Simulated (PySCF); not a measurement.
Gas-phase reaction: 3 BHF₂ + O₃ → B₃O₃F₃ + 3 HF

Energies from PySCF (xtb for GFN2), thermal terms from the rigid-rotor harmonic-oscillator model, ideal gas at 1 bar. The comparison is the NASA 1993 polynomial table, which mixes measured and estimated data. After a fit of one offset per element over all species, the range-separated, M06-2X, PBE0/def2-QZVP and CCSD(T)/def2-TZVPP enthalpies, where run, lie to one side of the table for O₃ (+19 kJ/mol), B₃O₃F₃ (-22 kJ/mol): a fault of the table's entry, another state or a shared error of the levels is possible; this was not checked at source. † marks an energy on the PBE0/def2-TZVP geometry and frequencies; other levels use their own. CCSD(T) freezes the core. All species are closed-shell singlets. CCSD(T) isn't extrapolated to the basis-set limit. Strong static correlation: O₃. The table's entry may be an old estimate for BHF₂, B₃O₃F₃ (not checked at source). Warning, large T1 diagnostic: O₃ (CCSD(T)/def2-SVP†).

GFN2-xTB gives ΔH°(298 K) = -902.8 kJ.

Problem. What does CCSD(T)/def2-SVP† give, and where does the table lie?

Solution. CCSD(T)/def2-SVP†: -1098.3 kJ. Table: -1123.0 kJ.
